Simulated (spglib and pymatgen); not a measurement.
Simulated powder pattern, Co Kα, λ = 1.79026 Å (kinematic, ideal powder, no thermal factors, no anomalous dispersion; the 14 strongest lines at most, above 1 %, up to 2θ = 90°):

```
2θ (°)  I/Imax (%)
------  ----------
18.44           26
27.86          100
33.98           38
37.39           18
40.12           57
42.10           22
43.11           25
48.55           90
55.17           40
58.60           25
68.41           17
74.75           17
75.38           15
81.61           18
```

Q: To which candidate does the pattern belong?
(A) BP, F-43m (No. 216), a = b = c = 4.5321 Å, α = β = γ = 90.00°
(B) WS2, R3m, hexagonal axes (No. 160), a = b = 3.1849 Å, c = 19.4694 Å, α = β = 90.00°, γ = 120.00°
(C) P2W, Cmc2₁ (No. 36), a = 3.1855 Å, b = 11.1711 Å, c = 4.9837 Å, α = β = γ = 90.00°
(D) Si2W, I4/mmm (No. 139), a = b = 3.2147 Å, c = 7.8021 Å, α = β = γ = 90.00°

A: C, P2W, Cmc2₁ (No. 36), a = 3.1855 Å, b = 11.1711 Å, c = 4.9837 Å, α = β = γ = 90.00°

Other candidates: Si2W, DFT-relaxed, Materials Project mp-1620; BP, DFT-relaxed, Materials Project mp-1479; WS2, DFT-relaxed, Materials Project mp-9813.

The structure is the DFT-relaxed one (GGA, GGA+U or r2SCAN) of Materials Project entry mp-11328. By spglib and pymatgen, symprec 0.01 Å.
